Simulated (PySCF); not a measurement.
Gas-phase reaction: 2 SnCl3 + H2 ⇌ 2 SnCl2 + 2 HCl

Method: PySCF energies (xtb for GFN2) plus ideal-gas RRHO corrections (1 bar). † marks an energy on the PBE0/def2-TZVP geometry and frequencies; other levels use their own. CCSD(T) freezes the core. Open shells (unrestricted): SnCl3 (multiplicity 2); the rest are closed-shell singlets. GFN2 has no spin-polarisation term. Sn: scalar-relativistic def2 core potential, no spin-orbit coupling. SnCl3: computed as isolated molecules; such fragments, hydroxides, amides, oligomers or adducts are transient or little studied in the gas. CCSD(T) isn't extrapolated to the basis-set limit. The harmonic model lacks anharmonicity and excited electronic states, which grow with temperature; levels with a mode under 35 cm⁻¹ are left out. Soft modes under 120 cm⁻¹ make the harmonic entropy rough for SnCl3, SnCl2.

ΔH° and ΔS° at 298 K: CCSD(T)/def2-SVP† -68 kJ, 152 J/K; GFN2-xTB -125 kJ, 130 J/K; HF/def2-TZVP† -28 kJ, 152 J/K; M06-2X/def2-TZVP† -7 kJ, 152 J/K; PBE/def2-SVP -56 kJ, 147 J/K; PBE/def2-TZVP† -67 kJ, 152 J/K.

Q: With the heat capacities included, give log10 K (1 bar) at 1200, 1600, 1800, 2000, 2500 K from CCSD(T)/def2-SVP†, GFN2-xTB, HF/def2-TZVP†, M06-2X/def2-TZVP†, PBE/def2-SVP, PBE/def2-TZVP†.

A: 
| T (K) | CCSD(T)/def2-SVP† | GFN2-xTB | HF/def2-TZVP† | M06-2X/def2-TZVP† | PBE/def2-SVP | PBE/def2-TZVP† |
|---|---|---|---|---|---|---|
| 1200 | 10.3 | 11.6 | 8.6 | 7.7 | 9.5 | 10.2 |
| 1600 | 9.4 | 10.0 | 8.1 | 7.4 | 8.7 | 9.3 |
| 1800 | 9.0 | 9.5 | 7.9 | 7.3 | 8.4 | 9.0 |
| 2000 | 8.8 | 9.0 | 7.7 | 7.2 | 8.1 | 8.7 |
| 2500 | 8.3 | 8.2 | 7.4 | 7.0 | 7.7 | 8.2 |
